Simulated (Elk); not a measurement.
Band structure of MgGa₃ (P-6m2, 4 atoms in the cell).

```xyz
4
Lattice="3.2123 0.0000 0.0000 -1.6061 2.7819 0.0000 0.0000 0.0000 8.8641" Properties=species:S:1:pos:R:3 pbc="T T T"
Mg     0.0000     0.0000     4.4321
Ga     0.0000     0.0000     0.0000
Ga     1.6061     0.9273     6.7089
Ga     1.6061     0.9273     2.1552
```

Computed with LDA (PW92), all-electron FP-LAPW, Elk's shipped species files, LAPW+lo basis run with Elk.

Settings: xctype = 3; rgkmax = 7.5; stype = 0; swidth = 0.00367493 Ha; ngridk = 8 8 3; gmaxvr = 14 1/bohr; nxoapwlo = 1.

The starting cell comes from a database of computed structures (which also holds hypothetical and non-ambient phases and stackings), without a prior relaxation at this level. Values depend on the basis (sphere radii, cutoffs, local orbitals), which need not be converged.

Levels in eV from the Fermi level, bands 21 to 28:
| point | 21 | 22 | 23 | 24 | 25 | 26 | 27 | 28 |
|---|---|---|---|---|---|---|---|---|
| Γ | -8.74 | -7.32 | -2.43 | -1.68 | 6.73 | 6.99 | 6.99 | 7.58 |
| M | -5.02 | -4.59 | -2.98 | -2.90 | -1.74 | 1.57 | 2.60 | 3.24 |
| K | -4.46 | -3.58 | -2.43 | -1.83 | -1.61 | -0.70 | -0.34 | 0.19 |
| A | -9.25 | -5.99 | -4.90 | 2.08 | 2.28 | 7.12 | 7.12 | 7.85 |
| L | -5.07 | -4.86 | -3.51 | -1.73 | -0.61 | -0.42 | 0.76 | 3.40 |
| H | -4.42 | -4.07 | -2.22 | -2.18 | -1.48 | -0.37 | 0.47 | 0.68 |

Bands cross the Fermi level along this path, so the cell is metallic at this level.
